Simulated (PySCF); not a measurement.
Gas-phase reaction: AlCH3 → AlH + CH2

Energies from PySCF, thermal terms from the rigid-rotor harmonic-oscillator model, ideal gas at 1 bar. † marks an energy on the PBE0/def2-TZVP geometry and frequencies; other levels use their own. 6-31G* has spherical d functions here. Open shells (unrestricted): CH2 (multiplicity 3); the rest are closed-shell singlets. B3LYP is the form with VWN-RPA correlation. AlCH3: computed as isolated molecules; such fragments, hydroxides, amides, oligomers or adducts are transient or little studied in the gas.

PBE0/def2-QZVP† gives ΔH°(298 K) = 457 kJ.

**Question.** What do HF/6-31G*, B3LYP/def2-TZVP†, LDA/def2-TZVP† give?

**Answer.** HF/6-31G*: 305 kJ; B3LYP/def2-TZVP†: 446 kJ; LDA/def2-TZVP†: 535 kJ. For scale, ΔH°(298 K) is 457 kJ at this level, 463 kJ at ωB97M-V/def2-TZVP†, and runs from 305 to 544 kJ over the 20 levels computed.
